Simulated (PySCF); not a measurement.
Gas-phase reaction: 3 BH2 + 3 F ⇌ B2H6 + BF3

Method: PySCF energies plus ideal-gas RRHO corrections (1 bar). † marks an energy on the PBE0/def2-TZVP geometry and frequencies; other levels use their own. CCSD(T) freezes the core. 6-31G* has spherical d functions here. Open shells (unrestricted): BH2 (multiplicity 2), F (multiplicity 2); the rest are closed-shell singlets. Spin-orbit splitting is ignored; it lowers the true energy and changes the entropy of F. CCSD(T) isn't extrapolated to the basis-set limit.

CCSD(T)/def2-SVP† gives ΔH°(298 K) = -2218 kJ.

Problem. What do HF/def2-TZVP†, PBE0/def2-SVP†, HF/6-31G* give?

Solution. HF/def2-TZVP†: -1678 kJ; PBE0/def2-SVP†: -2310 kJ; HF/6-31G*: -1677 kJ. For scale, ΔH°(298 K) is -2218 kJ at this level, -2313 kJ at ωB97M-V/def2-TZVP†, and runs from -2708 to -1677 kJ over the 20 levels computed.
